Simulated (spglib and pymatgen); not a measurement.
# ErCuP₂: one structure

Here is the system:

```yaml
crystal:
  lattice:
    - [19.31924, 0.00000, 0.00000]
    - [0.00000, 3.68597, 0.00000]
    - [0.00000, 0.00000, 3.71191]
  atoms:
    - { symbol: Er, position: [0.38340, 0.25000, 0.72190] }
    - { symbol: Er, position: [0.61660, 0.75000, 0.27810] }
    - { symbol: Er, position: [0.11660, 0.75000, 0.22190] }
    - { symbol: Er, position: [0.88340, 0.25000, 0.77810] }
    - { symbol: Cu, position: [0.24995, 0.25000, 0.22288] }
    - { symbol: Cu, position: [0.75005, 0.75000, 0.77712] }
    - { symbol: Cu, position: [0.25005, 0.75000, 0.72288] }
    - { symbol: Cu, position: [0.74995, 0.25000, 0.27712] }
    - { symbol: P, position: [0.50147, 0.75000, 0.80405] }
    - { symbol: P, position: [0.49853, 0.25000, 0.19595] }
    - { symbol: P, position: [0.99853, 0.25000, 0.30405] }
    - { symbol: P, position: [0.00147, 0.75000, 0.69595] }
    - { symbol: P, position: [0.17191, 0.25000, 0.72222] }
    - { symbol: P, position: [0.82809, 0.75000, 0.27778] }
    - { symbol: P, position: [0.32809, 0.75000, 0.22222] }
    - { symbol: P, position: [0.67191, 0.25000, 0.77778] }
```

### Question
Find the space group, the conventional cell and the occupied Wyckoff positions.

### Answer
Orthorhombic, point group mmm, Pearson symbol oP16; the primitive cell holds 16 atoms. Sites, in one of the equivalent choices of origin:

Space group Pnma (No. 62); a = 19.319 Å, b = 3.686 Å, c = 3.712 Å, α = β = γ = 90.00°

```
atom  site  symmetry       x       y       z
----  ----  --------  ------  ------  ------
Er      4c       .m.  0.1166  0.7500  0.2219
Cu      4c       .m.  0.7500  0.7500  0.7771
P       4c       .m.  0.4985  0.2500  0.1960
P       4c       .m.  0.1719  0.2500  0.7222
```

Structure: Materials Project mp-30196, relaxed with DFT. By spglib and pymatgen, symprec 0.01 Å.
